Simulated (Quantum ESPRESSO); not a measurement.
# Input and output of a self-consistent single point for Na (Im-3m, 1 atom in the cell) (Quantum ESPRESSO)

Computed with PBE, PseudoDojo standard norm-conserving (PBE) pseudopotentials (plane waves; Quantum ESPRESSO).

Input:

```fortran
&CONTROL
    calculation = 'scf'
    prefix = 'Na'
    outdir = './tmp/'
    pseudo_dir = './'
    tprnfor = .true.
    tstress = .true.
/
&SYSTEM
    ibrav = 0
    celldm(1) = 7.006565069
    nat = 1
    ntyp = 1
    ecutwfc = 90
    occupations = 'smearing'
    smearing = 'fermi-dirac'
    degauss = 0.0073499
/
&ELECTRONS
    conv_thr = 1.0d-9
/
ATOMIC_SPECIES
Na    22.9898  Na.upf
ATOMIC_POSITIONS {crystal}
Na    0.000000000    0.000000000    0.000000000
K_POINTS {automatic}
11 11 11  0 0 0
CELL_PARAMETERS {alat}
  -0.577350269     0.577350269     0.577350269
   0.577350269    -0.577350269     0.577350269
   0.577350269     0.577350269    -0.577350269
```

The program printed (abridged):

```
     Message from routine setup:
     using ibrav=0 with symmetry is DISCOURAGED, use correct ibrav instead
     G-vector sticks info
     --------------------
     sticks:   dense  smooth     PW     G-vecs:    dense   smooth      PW
     Sum        1335    1335    391                30669    30669    4897

     bravais-lattice index     =            0
     lattice parameter (alat)  =       7.0066  a.u.
     unit-cell volume          =     264.7851 (a.u.)^3
     number of atoms/cell      =            1
     number of atomic types    =            1
     number of electrons       =         9.00
     number of Kohn-Sham states=            9
     kinetic-energy cutoff     =      90.0000  Ry
     charge density cutoff     =     360.0000  Ry
     scf convergence threshold =      1.0E-09
     mixing beta               =       0.7000
     number of iterations used =            8  plain     mixing
     Exchange-correlation= PBE
                           (   1   4   3   4   0   0   0)

     crystal axes: (cart. coord. in units of alat)
               a(1) = (  -0.577350   0.577350   0.577350 )
               a(2) = (   0.577350  -0.577350   0.577350 )
               a(3) = (   0.577350   0.577350  -0.577350 )

     reciprocal axes: (cart. coord. in units 2 pi/alat)
               b(1) = (  0.000000  0.866025  0.866025 )
               b(2) = (  0.866025  0.000000  0.866025 )
               b(3) = (  0.866025  0.866025  0.000000 )

     ./Na.upf
     Pseudo is Norm-conserving, Zval =  9.0
     Using radial grid of 1992 points,  4 beta functions with:

     atomic species   valence    mass     pseudopotential
     Na                9.00    22.98980     Na( 1.00)

     48 Sym. Ops., with inversion, found

   Cartesian axes

     site n.     atom                  positions (alat units)
         1        Na     tau(   1) = (   0.0000000   0.0000000   0.0000000  )

     number of k points=    56  Fermi-Dirac smearing, width (Ry)=  0.0073
                       cart. coord. in units 2pi/alat
        k(    1) = (   0.0000000   0.0000000   0.0000000), wk =   0.0015026
        k(    2) = (   0.0787296   0.0787296   0.0000000), wk =   0.0180316
        k(    3) = (   0.1574592   0.1574592   0.0000000), wk =   0.0180316
   [... 53 lines left out ...]

     Dense  grid:    30669 G-vectors     FFT dimensions: (  45,  45,  45)

     Initial potential from superposition of free atoms

     starting charge       8.9937, renormalised to       9.0000

     Self-consistent Calculation

     iteration #  1     ecut=    90.00 Ry     beta= 0.70
     Davidson diagonalization with overlap
     ethr =  1.00E-02,  avg # of iterations =  5.8

     Threshold (ethr) on eigenvalues was too large:
     Diagonalizing with lowered threshold

     Davidson diagonalization with overlap
     ethr =  9.42E-06,  avg # of iterations =  5.6

     total energy              =     -91.42856036 Ry
     estimated scf accuracy    <       0.00086647 Ry

     iteration #  2     ecut=    90.00 Ry     beta= 0.70
     Davidson diagonalization with overlap
     ethr =  9.63E-06,  avg # of iterations =  1.7

     total energy              =     -91.42865637 Ry
     estimated scf accuracy    <       0.00007401 Ry

     iteration #  3     ecut=    90.00 Ry     beta= 0.70
     Davidson diagonalization with overlap
     ethr =  8.22E-07,  avg # of iterations =  1.1

     total energy              =     -91.42865983 Ry
     estimated scf accuracy    <       0.00000356 Ry

     iteration #  4     ecut=    90.00 Ry     beta= 0.70
     Davidson diagonalization with overlap
     ethr =  3.96E-08,  avg # of iterations =  1.0

     total energy              =     -91.42866000 Ry
     estimated scf accuracy    <       0.00000002 Ry

     iteration #  5     ecut=    90.00 Ry     beta= 0.70
     Davidson diagonalization with overlap
     ethr =  2.64E-10,  avg # of iterations =  2.0

     total energy              =     -91.42866000 Ry
     estimated scf accuracy    <          5.3E-09 Ry

     iteration #  6     ecut=    90.00 Ry     beta= 0.70
     Davidson diagonalization with overlap
     ethr =  5.88E-11,  avg # of iterations =  2.0

     End of self-consistent calculation

          k = 0.0000 0.0000 0.0000 (  3805 PWs)   bands (ev):

   -51.5996 -23.5142 -23.5142 -23.5142  -1.7105  12.8594  12.8594  12.8594
    13.8127

          k = 0.0787 0.0787 0.0000 (  3851 PWs)   bands (ev):

   -51.5994 -23.5165 -23.5150 -23.5142  -1.5708  11.1757  12.0650  12.3030
    12.8381

   [... 54 blocks of this kind left out ...]

     the Fermi energy is     1.4718 ev

!    total energy              =     -91.42866000 Ry
     estimated scf accuracy    <          3.4E-11 Ry
     smearing contrib. (-TS)   =      -0.00106257 Ry
     internal energy E=F+TS    =     -91.42759743 Ry

     The total energy is F=E-TS. E is the sum of the following terms:
     one-electron contribution =     -82.41012475 Ry
     hartree contribution      =      41.12724344 Ry
     xc contribution           =     -13.70957914 Ry
     ewald contribution        =     -36.43513699 Ry

     convergence has been achieved in   6 iterations

     Forces acting on atoms (cartesian axes, Ry/au):

     atom    1 type  1   force =     0.00000000    0.00000000    0.00000000

     Total force =     0.000000     Total SCF correction =     0.000000

          total   stress  (Ry/bohr**3)                   (kbar)     P=       -4.02
  -0.00002730   0.00000000   0.00000000           -4.02        0.00        0.00
   0.00000000  -0.00002730   0.00000000            0.00       -4.02        0.00
   0.00000000   0.00000000  -0.00002730            0.00        0.00       -4.02

   JOB DONE.
```

The run converged in 6 iterations.

The starting cell has typed, rounded lattice constants, without a prior relaxation at this level. Its lattice was rescaled by up to half a per cent.

Cost on one core of a shared machine: roughly 30 s.
